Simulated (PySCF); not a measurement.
Gas-phase reaction: 3 C4H6 (butadiene) → C3H6 (propylene) + 3 C3H4 (propyne)

Method: PySCF energies plus ideal-gas RRHO corrections (1 bar). Table values come from the NASA 1993 polynomials. † marks an energy on the PBE0/def2-TZVP geometry and frequencies; other levels use their own. MP2 and CCSD(T) freeze the core. 6-31G* has spherical d functions here. All species are closed-shell singlets. B3LYP is the form with VWN-RPA correlation. MP2 isn't extrapolated to the basis-set limit. CCSD(T) isn't extrapolated to the basis-set limit.

```csv
level,"ΔH°(298 K), kJ"
table,243.2
B3LYP/6-31G*,___
CCSD(T)/def2-SVP†,___
M06-2X/def2-TZVP†,___
MP2/def2-TZVPP†,216.6
PBE/def2-SVP,___
PBE0/def2-SVP†,287.4
PBE0/def2-TZVP,267.6
LDA/def2-TZVP†,306.8
```

**Question.** Complete the blanks.

**Answer.** 
- B3LYP/6-31G*, ΔH°(298 K), kJ: 270.9
- CCSD(T)/def2-SVP†, ΔH°(298 K), kJ: 256.9
- M06-2X/def2-TZVP†, ΔH°(298 K), kJ: 228.6
- PBE/def2-SVP, ΔH°(298 K), kJ: 290.1
